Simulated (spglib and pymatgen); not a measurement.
Space group Pnma (No. 62); a = 5.408 Å, b = 3.322 Å, c = 12.154 Å, α = 90.00°, β = 90.00°, γ = 90.00°

```csv
atom,site,symmetry,x,y,z
Ta,4c,.m.,0.0151,0.2500,0.1701
Ni,4c,.m.,0.0229,0.2500,0.4140
P,4c,.m.,0.1386,0.2500,0.6905
P,4c,.m.,0.1930,0.2500,0.9643
```

Question: How many optical modes are there at Γ, of which symmetry, and which show in IR and Raman spectra?

Answer: Point group mmm, 16 atoms in the primitive cell, 48 modes. Γ = 8Ag + 4B1g + 8B2g + 4B3g + 4Au + 8B1u + 4B2u + 8B3u. Acoustic: B1u + B2u + B3u. IR active: 7B1u + 3B2u + 7B3u. Raman active: 8Ag + 4B1g + 8B2g + 4B3g. Silent: 4Au. (Labels as in phonopy's character tables, standard setting.)

Question: Can this crystal be polar, piezoelectric or chiral, and how many independent tensor components has it?

Answer: 
- Point group = mmm
- Centre of inversion = yes
- Chiral (Sohncke) group = no
- Spontaneous polarisation = forbidden
- Dielectric tensor = 3 independent; non-zero ε11, ε22, ε33
- Piezoelectric tensor = all zero
- Elastic tensor = 9 independent; non-zero C11, C12, C13, C22, C23, C33, C44, C55, C66

(Cartesian frame: a along x, b in the xy plane; Voigt indices.)

Coordinates from mp-1188762 of the Materials Project (computed, not measured). Analysis: spglib and pymatgen, 0.01 Å.
